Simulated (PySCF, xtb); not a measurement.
BClH4O2SSi, SMILES S(B(O)O)[SiH2]Cl. Other conformers were not sampled.

Harmonic wavenumbers (cm⁻¹) from xtb with GFN2-xTB at its own minimum, in rising order: 51, 72, 114, 154, 300, 358, 454, 474, 493, 540, 543, 583, 586, 617, 701, 760, 929, 941, 1153, 1313, 2334, 2355, 3593, 3647.

Question: What does B3LYP-D3(BJ)/def2-SVP in PySCF give at its own minimum? (An estimate is asked for; the answer gives what the named calculation found.)

Answer: 36, 65, 132, 182, 326, 394, 451, 496, 505, 560, 578, 598, 632, 722, 867, 946, 988, 1006, 1280, 1466, 2256, 2276, 3833, 3870. Paired by order, the mean absolute difference is 74 cm⁻¹ and the zero-point energies are 33.0 and 35.0 kcal/mol.
